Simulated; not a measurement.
Consider the reaction energy. Reaction: 2 ZrCl (P-3m1) + 1/2 H2 (gas) → Zr2HCl2 (P3m1). A negative value means that the right-hand side lies lower.

Zr2HCl2 (P3m1), 5 atoms in the cell; this is a cell whose start was taken from, or built on, an entry of a structure database, and that this text hasn't matched to a measured one; metallic (partly filled levels) with PBE, k-point mesh 12×12×4 on the run's own vectors.
```xyz
5
Lattice="3.3119 0.0000 0.0000 -1.6560 2.8682 0.0000 0.0000 0.0000 9.3750" Properties=species:S:1:pos:R:3 pbc="T T T"
Zr     1.6560     0.9561     6.0711
Zr     0.0000     0.0000     3.2860
H      0.0000     0.0000     5.2407
Cl     1.6560     0.9561     1.5195
Cl     0.0000     0.0000     7.8460
```

ZrCl (P-3m1), 4 atoms in the cell; this is a cell whose start was taken from, or built on, an entry of a structure database, and that this text hasn't matched to a measured one; metallic (partly filled levels) with PBE, k-point mesh 12×12×4 on the run's own vectors.
```
CELL_PARAMETERS angstrom
      3.31039     0.00000     0.00000
     -1.65519     2.86688     0.00000
      0.00000     0.00000     9.16015
ATOMIC_POSITIONS crystal
  Zr 0.33333 0.66667 0.63652
  Zr 0.66667 0.33333 0.36348
  Cl 0.33333 0.66667 0.16737
  Cl 0.66667 0.33333 0.83263
```

An isolated H2 molecule (singlet) in a box of 11 × 11 × 13 Å.

Plane-wave PAW calculations with the program, its default PAW set, cutoff 420 eV. The structures are at rest with PBE+D3(BJ). Neutral cells; Fermi-Dirac smearing of at most 0.05 eV in the solids, energies taken to zero width. Space groups of crystals are read within 0.01 Å. No zero-point or thermal terms. No structure search was made; lower ones may exist.

Task: What is the computed value (PBE+D3(BJ))?

Result: -0.71 eV, for 2 ZrCl (P-3m1) + 1/2 H2 (gas) → Zr2HCl2 (P3m1).
